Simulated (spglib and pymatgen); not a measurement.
Space group Fm-3m (No. 225); a = 8.4244 Å, b = 8.4244 Å, c = 8.4244 Å, α = 90.00°, β = 90.00°, γ = 90.00°

| atom | site | symmetry | x | y | z |
|---|---|---|---|---|---|
| Rb | 8c | -43m | 0.2500 | 0.2500 | 0.2500 |
| Na | 4b | m-3m | 0.5000 | 0.5000 | 0.5000 |
| V | 4a | m-3m | 0.0000 | 0.0000 | 0.0000 |
| F | 24e | 4m.m | 0.0000 | 0.0000 | 0.2315 |

Problem. Decompose the zone-centre vibrations into irreducible representations and say which are IR or Raman active.

Solution. Point group m-3m, 10 atoms in the primitive cell, 30 modes. Γ = A1g + Eg + T1g + 2T2g + 5T1u + T2u. Acoustic: T1u. IR active: 4T1u. Raman active: A1g + Eg + 2T2g. Silent: T1g + T2u. (Labels as in phonopy's character tables, standard setting.)

Coordinates from mp-560671 of the Materials Project (computed, not measured). Worked out with spglib and pymatgen to 0.01 Å.
